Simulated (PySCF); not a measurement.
Gas-phase reaction: 6 SiH₄ + Si₃O₃ ⇌ (H₂SiO)₃ + 6 SiH₃

Method: PySCF energies plus ideal-gas RRHO corrections (1 bar). † marks an energy on the PBE0/def2-TZVP geometry and frequencies; other levels use their own. 6-31G* has spherical d functions here. Open shells (unrestricted): SiH₃ (multiplicity 2); the rest are closed-shell singlets. B3LYP is the form with VWN-RPA correlation. Si₃O₃, (H₂SiO)₃: computed as isolated molecules; such fragments, hydroxides, amides, oligomers or adducts are transient or little studied in the gas. The harmonic model lacks anharmonicity and excited electronic states, which grow with temperature; levels with a mode under 35 cm⁻¹ are left out. Soft modes under 120 cm⁻¹ make the harmonic entropy rough for Si₃O₃, (H₂SiO)₃.

ΔH° and ΔS° at 298 K: B3LYP/6-31G* 564 kJ, 101 J/K; B3LYP/def2-TZVP† 549 kJ, 95 J/K; BLYP/def2-TZVP† 579 kJ, 95 J/K.

Q: With the heat capacities included, give log10 K (1 bar) at 500, 600, 1000, 1600, 2000 K from B3LYP/6-31G*, B3LYP/def2-TZVP†, BLYP/def2-TZVP†.

A: 
```
T (K)  B3LYP/6-31G*  B3LYP/def2-TZVP†  BLYP/def2-TZVP†
-----  ------------  ----------------  ---------------
500           -53.6             -52.3            -55.4
600           -43.7             -42.7            -45.3
1000          -23.9             -23.4            -25.0
1600          -12.7             -12.5            -13.5
2000           -9.0              -8.9             -9.7
```
